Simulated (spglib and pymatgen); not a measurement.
Simulated powder pattern, Cu Kα, λ = 1.54184 Å (kinematic, ideal powder, no thermal factors, no anomalous dispersion; the 14 strongest lines at most, above 1 %, up to 2θ = 90°):

| 2θ (°) | I/Imax (%) |
|---|---|
| 5.76 | 100 |
| 17.94 | 8.6 |
| 18.25 | 8.5 |
| 22.41 | 9.5 |
| 29.11 | 17 |
| 31.15 | 39 |
| 32.65 | 15 |
| 33.32 | 11 |
| 36.17 | 8.9 |
| 43.15 | 16 |
| 45.75 | 21 |
| 55.42 | 7.2 |
| 56.38 | 6.6 |
| 64.95 | 11 |

Task: Which structure gives this pattern?
A) Ba2Co4ClO7, R-3m, hexagonal axes (No. 166), a = b = 5.7430 Å, c = 46.0198 Å, α = β = 90.00°, γ = 120.00°
B) CoH2Cl2O, Pnma (No. 62), a = 8.8809 Å, b = 3.5747 Å, c = 11.4753 Å, α = β = γ = 90.00°
C) Co3Se4(ClO5)2, C2/m (No. 12), a = 7.5174 Å, b = 14.0631 Å, c = 5.9396 Å, α = γ = 90.00°, β = 108.19°
D) BaNd(CoO3)2, P4/mmm (No. 123), a = b = 3.8562 Å, c = 7.9299 Å, α = β = γ = 90.00°

Result: A, Ba2Co4ClO7, R-3m, hexagonal axes (No. 166), a = b = 5.7430 Å, c = 46.0198 Å, α = β = 90.00°, γ = 120.00°

Other candidates: BaNd(CoO3)2, DFT-relaxed, Materials Project mp-555635; CoH2Cl2O, DFT-relaxed, Materials Project mp-1192030; Co3Se4(ClO5)2, DFT-relaxed, Materials Project mp-1105151.

Coordinates from mp-646670 of the Materials Project (computed, not measured). Analysis: spglib and pymatgen, 0.01 Å.
